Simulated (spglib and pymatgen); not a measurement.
## YbCoGe2 in Cmcm

Space group Cmcm (No. 63); a = 4.2067 Å, b = 16.7746 Å, c = 4.1157 Å, α = β = γ = 90.00°

```
atom  site  symmetry       x       y       z
----  ----  --------  ------  ------  ------
Yb      4c       m2m  0.0000  0.1084  0.2500
Co      4c       m2m  0.0000  0.3194  0.2500
Ge      4c       m2m  0.0000  0.4554  0.2500
Ge      4c       m2m  0.0000  0.2492  0.7500
```

The cell is strained by +2 % along [001]; perpendicular directions and fractional coordinates are kept.

Q: Give the symmetry of the changed crystal and its independent sites.

A: Orthorhombic, point group mmm (order 8, from 8), Pearson symbol oS16. (No energy is implied.) Sites in one of the equivalent settings:

Space group Cmcm (No. 63); a = 4.2067 Å, b = 16.7746 Å, c = 4.1980 Å, α = β = γ = 90.00°

| atom | site | symmetry | x | y | z |
|---|---|---|---|---|---|
| Yb | 4c | m2m | 0.0000 | 0.1084 | 0.2500 |
| Co | 4c | m2m | 0.0000 | 0.3194 | 0.2500 |
| Ge | 4c | m2m | 0.0000 | 0.4554 | 0.2500 |
| Ge | 4c | m2m | 0.0000 | 0.2492 | 0.7500 |

The structure is the DFT-relaxed one (GGA, GGA+U or r2SCAN) of Materials Project entry mp-1086674. Analysis: spglib and pymatgen, 0.01 Å.
